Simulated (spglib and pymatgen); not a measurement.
**Ca(CoP)$_{2}$ in I4/mmm**

Space group I4/mmm (No. 139); a = b = 3.8455 Å, c = 9.5199 Å, α = β = γ = 90.00°

```csv
atom,site,symmetry,x,y,z
Ca,2a,4/mmm,0.0000,0.0000,0.0000
Co,4d,-4m2,0.0000,0.5000,0.2500
P,4e,4mm,0.0000,0.0000,0.3657
```

Q: What layers does a cut along (100) meet, and what is the surface unit cell?

A: Surface mesh 3.846 Å × 9.520 Å, angle 90.0°, area 36.61 Å². The stacking repeats (up to a lateral shift) every 1.923 Å. Layers (atoms within 0.1 Å grouped), per mesh:

| layer | height (Å) | atoms | gap to next (Å) |
|---|---|---|---|
| 1 | 0.00 | Ca Co2 P2 | 1.92 |

Coordinates from mp-3210 of the Materials Project (computed, not measured). (spglib and pymatgen; tolerance 0.01 Å.)
